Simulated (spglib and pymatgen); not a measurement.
**RbPrF4 in Pnma**

Space group Pnma (No. 62); a = 6.396 Å, b = 3.793 Å, c = 16.078 Å, α = β = γ = 90.00°

```tsv
atom	site	symmetry	x	y	z
Rb	4c	.m.	0.2251	0.2500	0.2013
Pr	4c	.m.	0.2484	0.7500	0.4425
F	4c	.m.	0.1091	0.2500	0.3706
F	4c	.m.	0.1341	0.2500	0.5367
F	4c	.m.	0.0001	0.2500	0.0557
F	4c	.m.	0.0953	0.2500	0.8124
```

**Question.** Decompose the zone-centre vibrations into irreducible representations and say which are IR or Raman active.

**Answer.** Point group mmm, 24 atoms in the primitive cell, 72 modes. Γ = 12Ag + 6B1g + 12B2g + 6B3g + 6Au + 12B1u + 6B2u + 12B3u. Acoustic: B1u + B2u + B3u. IR active: 11B1u + 5B2u + 11B3u. Raman active: 12Ag + 6B1g + 12B2g + 6B3g. Silent: 6Au. (Labels as in phonopy's character tables, standard setting.)

Structure: Materials Project mp-1209185, relaxed with DFT. (spglib and pymatgen; tolerance 0.01 Å.)
